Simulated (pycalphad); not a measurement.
Phase fractions of Al-10.25Li-1.03Mg (at.%)

Source of the numbers: pycalphad with the COST 507 light-alloy database (1999); pressure 1 atm. These are 1990s assessments: newer ones move some temperatures and phases. Phase fractions are per mole of atoms. Diffusion is slow at the low end, where real alloys seldom reach equilibrium.

| T (K) | liquid | fcc | ALLI | ALMG_BETA |
|---|---|---|---|---|
| 920 | 1.000 | - | - | - |
| 880 | - | 1.000 | - | - |
| 740 | - | 0.995 | 0.005 | - |
| 700 | - | 0.957 | 0.043 | - |
| 660 | - | 0.923 | 0.077 | - |
| 620 | - | 0.894 | 0.106 | - |
| 580 | - | 0.869 | 0.131 | - |
| 540 | - | 0.848 | 0.152 | - |
| 500 | - | 0.830 | 0.170 | - |
| 460 | - | 0.816 | 0.184 | - |
| 420 | - | 0.805 | 0.195 | - |
| 380 | - | 0.797 | 0.203 | - |

Database names, with the compositions (at.%) that they take in these runs: ALLI: Al 52-54 Li 46-48; ALMG_BETA: Al 61 Mg 39.
